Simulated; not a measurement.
**Bands, cutoff and cost in G0W0 for Ba2NbGaSeO5 (double perovskite-derived) (I4mm)**

Aim: see how the G0W0 gap of Ba2NbGaSeO5 (double perovskite-derived) (I4mm) on PBEsol moves with empty bands and screening cutoff, and what each rung costs.

Calculated with an electronic-structure code; G0W0 on PBEsol, plane waves, PAW.

## Step 1: Set-up

The structure is tetragonal, space group I4mm (No. 107). Conventional cell: a = 5.851 Å, b = 5.851 Å, c = 9.006 Å, α = 90.00°, β = 90.00°, γ = 90.00°. Nearest to Ba lie 10 O at 2.75 to 3.40 Å and 2 Se at 2.98 Å and 2 Ga at 3.36 Å. Nearest to Ga lie 5 O at 1.98 to 2.19 Å and 1 Se at 2.28 Å. Nearest to Nb lie 5 O at 1.98 to 2.02 Å and 1 Se at 2.72 Å. Nearest to O lie 1 Nb at 1.98 Å and 1 Ga at 2.19 Å and 4 Ba at 2.75 to 3.40 Å. Se has 1 Ga at 2.28 Å and 1 Nb at 2.72 Å and 4 Ba at 2.98 Å nearest. Nearest to O lie 1 Ga at 1.98 Å and 1 Nb at 2.02 Å and 4 Ba at 2.94 Å. It derives from Ba2NbGaO6. Farther neighbours and most contacts between anions are not listed.

The structure was relaxed with PBEsol. The runs that relaxed it are not among those shown. Spin-orbit coupling is left out unless a step names it. The default PAW set here is soft_2. Its files were made with PBE.

## Step 2: 116 empty bands, screening to 48 eV

Now the one-shot GW correction: screening in the RPA, then the self-energy of the levels asked for.

Input file input.yaml:

```yaml
crystal:
  lattice:
    - [-2.9256865648, 2.9256865648, 4.5029001588]
    - [2.9256865648, -2.9256865648, 4.5029001588]
    - [2.9256865648, 2.9256865648, -4.5029001588]
  atoms:
    - { symbol: Ba, position: [0.2874781512, 0.7874781512, 0.5] }
    - { symbol: Ba, position: [0.7874781512, 0.2874781512, 0.5] }
    - { symbol: Ga, position: [-0.0289891922, -0.0289891922, 0.0] }
    - { symbol: Nb, position: [0.5267087459, 0.5267087459, 0.0] }
    - { symbol: O, position: [0.2524310331, 0.2524310331, 0.5290486894] }
    - { symbol: Se, position: [0.2245059624, 0.2245059624, 0.0] }
    - { symbol: O, position: [0.751191428, 0.751191428, 0.0] }
    - { symbol: O, position: [0.7233823437, 0.7233823437, 0.4709513106] }
    - { symbol: O, position: [0.7233823437, 0.2524310331, 0.0] }
    - { symbol: O, position: [0.2524310331, 0.7233823437, 0.0] }
kpoints:
  mp_grid: { grid: [4, 4, 4] }
hamiltonian:
  xc: pbesol
scf:
  occupations: { method: fixed }
gw:
  n_empty_bands: 116
  ecut_chi: 48
  qp_bands: [v3, c3]
  qp_kpoints: band_edges
  screening: { model: contour_deformation }
```

Started as:

```console
$ dft run input.yaml --threads 4 --pin off --max-ram 17510MiB --backend cpu --events-out ev --progress --plain --runs-dir out
```

Numbers of over 12 decimals in the logs are rounded to 6 here.

The program printed:

```text
Engine: dft, aarch64-unknown-linux-gnu
Pseudopotentials: kind: paw
Pseudopotential: Ba, paw, valence charge 10, recommended cutoff 420 eV (normal), Ba.paw
Pseudopotential: Ga, paw, valence charge 13, recommended cutoff 420 eV (normal), Ga.paw
Pseudopotential: Nb, paw, valence charge 13, recommended cutoff 420 eV (normal), Nb.paw
Pseudopotential: O, paw, valence charge 6, recommended cutoff 420 eV (normal), O.paw
Pseudopotential: Se, paw, valence charge 16, recommended cutoff 420 eV (normal), Se.paw
Functional definition: PBEsol
  exchange = pbesol_x
  correlation = pbesol_c
Crystal: 10 atoms, lattice volume = 154.173 Å³
Basis set: ecut = 420 eV, 3023 PW (Γ)
Bands: 56, of which v1, the nominal top of the filled ones, is band 46 counted from 1 (45 counted from 0)
Symmetry: 8 space group operations
Space group: I4mm (ITA 107), of the structure as read, at distance tolerance 5.4e-5 Å
k-points: 13 of 64 (time reversal used)
Non-local potential: Ba, projectors of the file, l = 0: 3, l = 1: 2, l = 2: 2, l = 3: 2
Non-local potential: Ga, projectors of the file, l = 0: 2, l = 1: 2, l = 2: 3, l = 3: 1
Non-local potential: Nb, projectors of the file, l = 0: 3, l = 1: 2, l = 2: 2, l = 3: 1
Non-local potential: O, projectors of the file, l = 0: 2, l = 1: 2, l = 2: 1
Non-local potential: Se, projectors of the file, l = 0: 2, l = 1: 2, l = 2: 3, l = 3: 1
PAW form: soft (Blöchl's): semilocal exchange-correlation on the pseudo side does not see the compensation charge
PAW frozen core: Ba, regenerated for the run's functional, and the local potential with it (the file was generated under x = pbe(κ = 0.804, μ = 0.219515), c = pbe(β = 0.066725))
PAW frozen core: Ga, regenerated for the run's functional, and the local potential with it (the file was generated under x = pbe(κ = 0.804, μ = 0.219515), c = pbe(β = 0.066725))
PAW frozen core: Nb, regenerated for the run's functional, and the local potential with it (the file was generated under x = pbe(κ = 0.804, μ = 0.219515), c = pbe(β = 0.066725))
PAW frozen core: O, regenerated for the run's functional, and the local potential with it (the file was generated under x = pbe(κ = 0.804, μ = 0.219515), c = pbe(β = 0.066725))
PAW frozen core: Se, regenerated for the run's functional, and the local potential with it (the file was generated under x = pbe(κ = 0.804, μ = 0.219515), c = pbe(β = 0.066725))
PAW one-centre angular grid: Ba, 194 points (default); XC on 64 Gauss nodes
PAW one-centre angular grid: Ga, 590 points (default); XC on 64 Gauss nodes
PAW one-centre angular grid: Nb, 590 points (default); XC on 64 Gauss nodes
PAW one-centre angular grid: O, 110 points (default); XC on 64 Gauss nodes
PAW one-centre angular grid: Se, 590 points (default); XC on 64 Gauss nodes
Initial density: superposition of atomic densities (neutral atoms: chi_scale 0, normalization atom), corrected by the library's trained network
Initial wavefunctions: pseudopotential atomic-orbital guess
Functional: x = pbesol(κ = 0.804, μ = 0.123457), c = pbesol(β = 0.046)
SCF iter   1: F=—  HF=-28202.451525 eV  |F-HF|=—  |Δ(HF+E_count)|=         —  Δρ=1.56e-2  dr2=3.50e-1  ethr=1.77e-3  ⟨swp⟩=5.0  Hψ=2525  notcnv=0  defer=88
preconditioner: auto → Resta (q_TF=auto, 2.503 Å⁻¹)  ε∞=4.9  [insulator: Δε(μ)=1.269 eV  Ē_g=12.643 eV  n_scr=50 (ndim 8)  ℏωp=25.0 eV  f_vac=0.006  ε∞_Penn≈4.9]
SCF iter   2: F=—  HF=-28202.387940 eV  |F-HF|=—  |Δ(HF+E_count)|=   6.36e-2  Δρ=6.31e-3  dr2=5.87e-2  ethr=3.80e-4  ⟨swp⟩=2.0  Hψ=1329  notcnv=0  defer=91
SCF iter   3: F=—  HF=-28202.377661 eV  |F-HF|=—  |Δ(HF+E_count)|=   1.03e-2  Δρ=1.66e-3  dr2=3.49e-3  ethr=6.38e-5  ⟨swp⟩=2.2  Hψ=1031  notcnv=0  defer=100
SCF iter   4: F=—  HF=-28202.377362 eV  |F-HF|=—  |Δ(HF+E_count)|=   2.99e-4  Δρ=6.93e-4  dr2=7.02e-4  ethr=3.79e-6  ⟨swp⟩=2.1  Hψ=1284  notcnv=0  defer=102
SCF iter   5: F=—  HF=-28202.377304 eV  |F-HF|=—  |Δ(HF+E_count)|=   5.83e-5  Δρ=3.10e-4  dr2=1.49e-4  ethr=7.63e-7  ⟨swp⟩=2.0  Hψ=1107  notcnv=0  defer=95
SCF iter   6: F=—  HF=-28202.377290 eV  |F-HF|=—  |Δ(HF+E_count)|=   1.42e-5  Δρ=7.36e-5  dr2=7.45e-6  ethr=1.62e-7  ⟨swp⟩=2.0  Hψ=1112  notcnv=0  defer=73
SCF iter   7: F=—  HF=-28202.377292 eV  |F-HF|=—  |Δ(HF+E_count)|=   2.80e-6  Δρ=2.71e-5  dr2=1.25e-6  ethr=8.10e-9  ⟨swp⟩=2.0  Hψ=1288  notcnv=0  defer=71
SCF iter   8: F=—  HF=-28202.377292 eV  |F-HF|=—  |Δ(HF+E_count)|=   7.19e-7  Δρ=9.16e-6  dr2=1.33e-7  ethr=1.36e-9  ⟨swp⟩=2.0  Hψ=1108  notcnv=0  defer=71
SCF iter   9: F=-28202.377292 eV  HF=-28202.377292 eV  |F-HF|=7.56e-9  |Δ(HF+E_count)|=   2.09e-8  Δρ=3.39e-6  dr2=2.31e-8  ethr=1.09e-10  ⟨swp⟩=12.0  Hψ=3153  notcnv=0
SCF 1 converged in 9 iterations: F = -28202.377292 eV  dr2 = 2.31e-8
  greatest PAW one-centre occupation: 1.000 electrons in one spin orbital (limit 2), on the Se atom at site 5 (counted from 0), in its partial waves of l = 2
NSCF: frozen V_eff on 13 k-points
G₀W₀ screening: q 1/13
[... further progress lines ...]
NSCF: frozen V_eff on 1 k-points
NSCF: frozen V_eff on 1 k-points
SCF converged after 9 iterations
Free energy (F): -28202.377292 eV
Harris-Foulkes:  -28202.377292 eV  (|F-HF|=7.56e-9)
Internal energy: -28202.377292 eV  (E = F + TS)
E sigma→0 (E₀):  -28202.377292 eV
Fermi energy:    10.610700 eV
--- Per-component energies (eV) ---
  E_band       = -490.680774
  E_kinetic    = 1844.144023
  E_local      = -7597.415866  (includes V_loc(G=0)·N_el)
  E_nonlocal   = 312.706807
  E_hartree    = 3312.121066
  E_xc         = -1048.562131
  E_vxc        = -1113.251084  (∫ρ·V_xc dr)
  E_paw        = -17880.847626  (= ΣΔE_a)
  E_vpaw       = -561.119477  (= ΣTr[D̂ρ^β])
  E_aug_tail   = 0.011326  (compensation charges beyond the density's cutoff)
  E_ewald      = -7147.074334
  E_core_change = 2.539443  (= ΣΔE_core)
  E_smearing   = -0.000000  (= −TS)
  E_closure    = 0.000000  (closes the sum)
  Σ components = -28202.377292   (vs F -28202.377292, Δ=0.00e0)
--- Band table (eV; the first three rows and the last of 13) ---
  k-point 0: bands = [... 42 lower, 9.4057, 9.9260, 10.6107, 10.6107, 12.8160, 12.8722, 12.8722, 13.0241, ... 6 higher]
  k-point 1: bands = [... 42 lower, 8.9962, 9.5253, 9.7385, 10.2319, 12.6230, 12.8940, 13.2846, 13.3036, ... 6 higher]
  k-point 2: bands = [... 42 lower, 8.5328, 8.7983, 9.3235, 9.9353, 12.0383, 12.9271, 13.1418, 13.5673, ... 6 higher]
  k-point 12: bands = [... 42 lower, 8.6169, 9.3853, 10.0353, 10.0353, 11.7924, 13.0298, 13.2411, 13.2411, ... 6 higher]
--- G₀W₀: contour deformation, 7 samples at zero and on the imaginary axis and 2 off it, 64 q-points, 116 empty bands' worth ---
  eigenvalues of the whole cell's RPA ε∞ on this k-mesh (on a slab, of 1 + 4πα/V) = 6.1188, 6.1188, 6.1965; static W/v taken at q = 0 is 0.162750
  bands read: the sum over 162 bands ends inside a degenerate multiplet in 2 slots, whose members it reads at an even weight; the widest, k=0: bands 162 to 163 (counted from 1) at 1/2 each
  gw.qp_kpoints: band_edges: 12 of 13 stored k-points solved, in 1 pass; an edge of the gap read off the rows below is read off those points alone
    valence top: of the k-points left out ik 4 came nearest to being solved in a further pass, in band 46 (counted from 1, as in the quasiparticle table): it holds the edge there only if its correction is more favourable than any solved in that band by at least 0.563 eV; those differ by 0.098 eV
    conduction bottom: of the k-points left out ik 4 came nearest to being solved in a further pass, in band 47 (counted from 1, as in the quasiparticle table): it holds the edge there only if its correction is more favourable than any solved in that band by at least 0.745 eV; those differ by 0.145 eV
    ik  band        ε_KS         Σx   Σc(E_QP)       V_xc       Z   E_QP_lin       E_QP  E_QP is
     0    44      9.9260   -22.6342     3.4023   -19.3579  0.7581    10.0518    10.0521  root
     0    45     10.6107   -19.3928     2.5958   -16.7391  0.7829    10.5526    10.5527  root
     0    46     10.6107   -19.3928     2.5958   -16.7391  0.7829    10.5526    10.5527  root
     0    47     12.8160   -12.6275    -3.6489   -17.6013  0.7917    14.1700    14.1409  root
     0    48     12.8722   -14.0266    -4.1114   -19.5612  0.7585    14.3449    14.2954  root
     0    49     12.8722   -14.0266    -4.1114   -19.5612  0.7585    14.3449    14.2954  root
     1    44      9.5253   -22.3254     3.4365   -18.9699  0.7550     9.6062     9.6063  root
     1    45      9.7385   -19.4178     3.0049   -16.2812  0.7655     9.6064     9.6068  root
     1    46     10.2319   -19.9283     2.9224   -16.9461  0.7713    10.1720    10.1721  root
     1    47     12.6230   -13.7857    -3.6621   -18.8666  0.7798    14.0791    14.0419  root
     1    48     12.8940   -13.9399    -4.2047   -19.5744  0.7579    14.3750    14.3238  root
     1    49     13.2846   -13.8882    -4.0562   -19.3684  0.7604    14.7642    14.7086  root
     2    44      8.7983   -19.5071     3.4745   -15.7926  0.7409     8.5561     8.5583  root
     2    45      9.3235   -22.5607     3.6689   -18.9450  0.7494     9.3767     9.3767  root
     2    46      9.9353   -20.4908     3.1973   -17.2399  0.7618     9.8816     9.8816  root
     2    47     12.0383   -13.6614    -3.4862   -18.5886  0.7945    13.5091    13.4792  root
     2    48     12.9271   -13.9462    -4.2830   -19.6676  0.7567    14.4190    14.3656  root
     2    49     13.1418   -14.0754    -4.4541   -20.0011  0.7507    14.6791    14.6134  root
     3    44      9.3281   -21.7991     3.4236   -18.3699  0.7548     9.3225     9.3225  root
     3    45     10.1504   -20.3010     2.9525   -17.3261  0.7699    10.1280    10.1280  root
     3    46     10.5273   -19.6877     2.7405   -16.8797  0.7802    10.4598    10.4599  root
     3    47     12.8234   -13.8503    -4.0422   -19.3136  0.7650    14.2911    14.2445  root
     3    48     12.9691   -13.9139    -4.1890   -19.5315  0.7571    14.4503    14.3977  root
     3    49     13.1557   -13.7162    -4.3969   -19.5969  0.7600    14.6957    14.6394  root
[...]
11    48     13.1441   -14.0050    -4.4429   -19.9170  0.7532    14.6767    14.6133  root
    11    49     13.1820   -13.9604    -4.2920   -19.6957  0.7561    14.6847    14.6253  root
    12    44      9.3853   -25.7665     5.2797   -20.4400  0.7251     9.3384     9.3385  root
    12    45     10.0353   -18.9912     2.5692   -16.2922  0.7805     9.9052     9.9055  root
    12    46     10.0353   -18.9912     2.5692   -16.2922  0.7805     9.9052     9.9055  root
    12    47     11.7924   -14.0216    -3.4928   -18.9641  0.7920    13.2722    13.2422  root
    12    48     13.0298   -13.0922    -4.6207   -19.2004  0.7641    14.5725    14.5172  root
    12    49     13.2411   -14.4189    -4.3109   -20.1803  0.7494    14.7572    14.6916  root
```

Run time: 96 s. Hardware: 4 threads of Arm Neoverse V1, shared host; peak memory 1 GiB.

In the SCF lines HF is the Harris–Foulkes energy and dr2 the Hartree energy of the density residual, in eV; the loop may stop once dr2 is under the threshold and the program's other checks hold. Hψ counts applications of the Hamiltonian.

Numbers from this step:

```
bands summed                                 : 162
RPA ε∞ on this mesh (eigenvalues)            : 6.119, 6.119, 6.197
plane waves in the screening matrix          : 121
q-points in the mesh                         : 64
G0W0 gap on the mesh                         : 2.690 eV
k of the valence top                         : 0, 0, 0
k of the conduction bottom                   : -0.5, -0.5, -0.5
starting gap on the mesh                     : 1.182 eV
Z at the valence top                         : 0.7829
Z at the conduction bottom                   : 0.7920
least direct G0W0 gap on the computed points : 3.337 eV
```

The gap on the mesh goes from 1.18 eV to 2.69 eV, a correction of +1.51 eV. Between the two edge states, bare exchange in place of the xc potential would open the gap by 7.60 eV, and correlation takes back 6.09 eV.

## Step 3: 460 empty bands, screening to 120 eV

Bands and screening cutoff are moved together, since each hides the error of the other.

Changes to input.yaml since step 2:

```diff
@@ -23,4 +23,4 @@
 gw:
-  n_empty_bands: 116
-  ecut_chi: 48
+  n_empty_bands: 460
+  ecut_chi: 120.0
   qp_bands: [v3, c3]
```

The program printed:

```text
[...]
Crystal: 10 atoms, lattice volume = 154.173 Å³
Basis set: ecut = 420 eV, 3023 PW (Γ)
Bands: 56, of which v1, the nominal top of the filled ones, is band 46 counted from 1 (45 counted from 0)
Symmetry: 8 space group operations
[...]
k-points: 13 of 64 (time reversal used)
[...]
SCF iter   1: F=—  HF=-28202.451525 eV  |F-HF|=—  |Δ(HF+E_count)|=         —  Δρ=1.56e-2  dr2=3.50e-1  ethr=1.77e-3  ⟨swp⟩=5.0  Hψ=2525  notcnv=0  defer=88
[...]
SCF iter   9: F=-28202.377292 eV  HF=-28202.377292 eV  |F-HF|=7.56e-9  |Δ(HF+E_count)|=   2.09e-8  Δρ=3.39e-6  dr2=2.31e-8  ethr=1.09e-10  ⟨swp⟩=12.0  Hψ=3153  notcnv=0
SCF 1 converged in 9 iterations: F = -28202.377292 eV  dr2 = 2.31e-8
[...]
NSCF: frozen V_eff on 13 k-points
G₀W₀ screening: q 1/13
[... further progress lines ...]
[...]
SCF converged after 9 iterations
Free energy (F): -28202.377292 eV
[...]
Internal energy: -28202.377292 eV  (E = F + TS)
E sigma→0 (E₀):  -28202.377292 eV
Fermi energy:    10.610700 eV
[...]
--- Band table (eV; the first three rows and the last of 13) ---
  k-point 0: bands = [... 42 lower, 9.4057, 9.9260, 10.6107, 10.6107, 12.8160, 12.8722, 12.8722, 13.0241, ... 6 higher]
  k-point 1: bands = [... 42 lower, 8.9962, 9.5253, 9.7385, 10.2319, 12.6230, 12.8940, 13.2846, 13.3036, ... 6 higher]
  k-point 2: bands = [... 42 lower, 8.5328, 8.7983, 9.3235, 9.9353, 12.0383, 12.9271, 13.1418, 13.5673, ... 6 higher]
  k-point 12: bands = [... 42 lower, 8.6169, 9.3853, 10.0353, 10.0353, 11.7924, 13.0298, 13.2411, 13.2411, ... 6 higher]
[...]
0    44      9.9260   -22.6342     2.9369   -19.3579  0.7476     9.5848     9.5866  root
     0    45     10.6107   -19.3928     2.0417   -16.7391  0.7754     9.9928     9.9986  root
     0    46     10.6107   -19.3928     2.0417   -16.7391  0.7754     9.9928     9.9986  root
     0    47     12.8160   -12.6275    -4.1323   -17.6013  0.7842    13.6675    13.6575  root
     0    48     12.8722   -14.0266    -4.6150   -19.5612  0.7496    13.8092    13.7918  root
     0    49     12.8722   -14.0266    -4.6150   -19.5612  0.7496    13.8092    13.7918  root
     1    44      9.5253   -22.3254     2.9876   -18.9699  0.7451     9.1550     9.1574  root
     1    45      9.7385   -19.4178     2.5159   -16.2812  0.7585     9.1089     9.1178  root
[...]
12    46     10.0353   -18.9912     2.0271   -16.2922  0.7741     9.3547     9.3634  root
    12    47     11.7924   -14.0216    -4.0243   -18.9641  0.7843    12.7207    12.7107  root
    12    48     13.0298   -13.0922    -5.1476   -19.2004  0.7572    14.0095    13.9903  root
    12    49     13.2411   -14.4189    -4.8337   -20.1803  0.7400    14.1910    14.1688  root
```

It took 17 min on 4 threads; peak memory 3.4 GiB.

Numbers from this step:

| Quantity | Value |
| --- | --- |
| bands summed | 506 |
| RPA ε∞ on this mesh (eigenvalues) | 6.035, 6.035, 6.147 |
| plane waves in the screening matrix | 461 |
| q-points in the mesh | 64 |
| G0W0 gap on the mesh | 2.712 eV |
| k of the valence top | 0, 0, 0 |
| k of the conduction bottom | -0.5, -0.5, -0.5 |
| starting gap on the mesh | 1.182 eV |
| Z at the valence top | 0.7754 |
| Z at the conduction bottom | 0.7843 |
| least direct G0W0 gap on the computed points | 3.347 eV |

Against the run with 4×4×4 mesh, 116 empty bands, screening to 48 eV, the gap moves by +0.02 eV.

## Step 4: The runs together

Times are wall times on 4 threads of Arm Neoverse V1, shared host, good to a factor of about two.

```tsv
mesh	files	frequency	bands summed	cutoff (eV)	start (eV)	G0W0 (eV)	time	host memory (GiB)
4×4×4	default PAW	contour deformation	162	48	1.182	2.690	96 s	1.0
4×4×4	default PAW	contour deformation	506	120	1.182	2.712	17 min	3.4
```

How the two edges are built up, in eV (the quasiparticle level is the starting level plus Σx plus Σc less Vxc):

```tsv
run	edge	start	Σx	Σc	Vxc	Z	QP
162 bands	valence top	10.61	-19.39	2.60	-16.74	0.78	10.55
162 bands	conduction bottom	11.79	-14.02	-3.49	-18.96	0.79	13.24
506 bands	valence top	10.61	-19.39	2.04	-16.74	0.78	10.00
506 bands	conduction bottom	11.79	-14.02	-4.02	-18.96	0.78	12.71
```

## Step 5: What came out

| Item | Value |
| --- | --- |
| 162 bands, 48 eV | 2.690 eV |
| 506 bands, 120 eV | 2.712 eV |
| estimated limit in bands and cutoff | 2.72 eV |
| mesh and start | 4×4×4, PBEsol |

**Reading.** A line in one over the bands through the two rungs gives 2.72 eV, +0.01 eV from the top rung; with two points alone it is an unchecked estimate. The rungs stand 0.03 eV (162 bands) and 0.01 eV (506 bands) from it. From 162 to 506 bands the gap moves by +0.02 eV while the time grows 10-fold. Σc changes by −0.55 eV at the valence top and −0.53 eV at the conduction bottom, so the levels themselves move more than the gap between them. The many-body steps are scalar-relativistic: spin-orbit coupling is not in them.

[Paths, hosts, dates, memory and timing lines, banners, echoed tables and standing remarks are left out of the program output.]

[Logs are printed without paths, hosts, clocks, repeated set-up lines and the standing remarks that a program may print on its own settings, such as how far it seeks lower states.]

[Runs of the session that timed out or met a known fault of the program may be left out.]

[Cells called generated may have been cut or substituted from an entry of the Crystallography Open Database or the Materials Project.]

[Hosts, paths, dates, database ids (printed as entryN), source tags and the programs' standing remarks are cut or masked in the printed files.]
